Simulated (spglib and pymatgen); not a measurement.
```yaml
crystal:
  lattice:
    - [4.40303, 2.54209, 4.29904]
    - [-4.40303, 2.54209, 4.29904]
    - [0.00000, -5.08419, 4.29904]
  atoms:
    - { symbol: Lu, position: [0.66485, 0.66485, 0.66485] }
    - { symbol: Lu, position: [0.33515, 0.33515, 0.33515] }
    - { symbol: Zn, position: [0.35234, 0.35234, 0.83833] }
    - { symbol: Zn, position: [0.64765, 0.64765, 0.16167] }
    - { symbol: Zn, position: [0.83833, 0.35235, 0.35235] }
    - { symbol: Zn, position: [0.16167, 0.64765, 0.64765] }
    - { symbol: Zn, position: [0.35234, 0.83833, 0.35235] }
    - { symbol: Zn, position: [0.64765, 0.16167, 0.64765] }
    - { symbol: Zn, position: [0.10075, 0.10075, 0.10075] }
    - { symbol: Zn, position: [0.89925, 0.89925, 0.89925] }
    - { symbol: Zn, position: [0.00000, 0.00000, 0.50000] }
    - { symbol: Zn, position: [0.50000, 0.00000, 0.00000] }
    - { symbol: Zn, position: [0.00000, 0.50000, 0.00000] }
    - { symbol: Zn, position: [0.70142, 0.29858, 0.00000] }
    - { symbol: Zn, position: [0.29858, 0.70142, 0.00000] }
    - { symbol: Zn, position: [0.00000, 0.70142, 0.29858] }
    - { symbol: Zn, position: [0.00000, 0.29858, 0.70142] }
    - { symbol: Zn, position: [0.29858, 0.00000, 0.70142] }
    - { symbol: Zn, position: [0.70142, 0.00000, 0.29858] }
```

Compute the reciprocal basis b1, b2, b3 (a_i·b_j = 2π δ_ij).

rows in 1/Å:
```
 0.7135   0.4119   0.4872
-0.7135   0.4119   0.4872
 0.0000  -0.8239   0.4872
```

Zone volume 0.8592 Å⁻³.

Reduce the Γ-centred 5×5×5 Monkhorst–Pack mesh by symmetry and time reversal: how many points are left?

19 of 125.

Coordinates from mp-30715 of the Materials Project (computed, not measured). Analysis: spglib and pymatgen, 0.01 Å.
